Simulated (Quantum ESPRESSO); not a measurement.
# KRb2GaF6 (Fm-3m) under strain

```xyz
10
Lattice="0.0000 4.3785 4.3785 4.3785 0.0000 4.3785 4.3785 4.3785 0.0000" Properties=species:S:1:pos:R:3 pbc="T T T"
K      4.3785     4.3785     4.3785
Rb     6.5678     6.5678     6.5678
Rb     2.1893     2.1893     2.1893
Ga     0.0000     0.0000     0.0000
F      4.3785     6.8447     4.3785
F      4.3785     1.9124     4.3785
F      1.9124     4.3785     4.3785
F      6.8447     4.3785     4.3786
F      4.3785     4.3785     6.8447
F      4.3785     4.3785     1.9124
```
The cell was made here from a computed Materials Project entry: atoms relaxed in the unchanged cell (PBE without dispersion, pw.x of a modified build of Quantum ESPRESSO, symmetry kept). The parent is KRb2GaF6 in Fm-3m; whether this form has been observed was not checked. Stability against distortions was not tested.

The last row's change in full: strained by +2 % along the cube axis and by -1 % across it, atoms relaxed (PBE, pw.x of Quantum ESPRESSO); the other rows go along the same path.

Method: field gradients by PBE PAW (JTH datasets; density from pw.x of Quantum ESPRESSO, gradients reconstructed from it by a script), 22.5 Ha, k-mesh 5×5×5 through Γ. Values are those of the named site's first atom. Cores are frozen. Against all-electron runs on small test molecules, this scheme's |Vzz| missed by +10 % on K, −8 % on Ga, −6 to +4 % (−29 % in KF) on F. Rb had no test against all-electron runs.

Unchanged cell: Vzz K (a.u.) = 0.000, Vzz Ga (a.u.) = 0.000, Vzz F1 (a.u.) = 0.827, Vzz F2 (a.u.) = 0.827.

**Question.** How do these values move along the path (axial strain (%): -2, +2)?

**Answer.** 
| axial strain (%) | Vzz K (a.u.) | Vzz Ga (a.u.) | Vzz F1 (a.u.) | Vzz F2 (a.u.) |
|---|---|---|---|---|
| -2 | -0.139 | -0.184 | 0.820 | 0.836 |
| 0 | 0.000 | 0.000 | 0.827 | 0.827 |
| +2 | 0.134 | 0.170 | 0.830 | 0.816 |

As single numbers, gradients under 0.02 a.u. lie near what cutoff and mesh leave (some 0.003 a.u. in our sweeps); these rows share cutoff and mesh counts, so their differences are steadier.
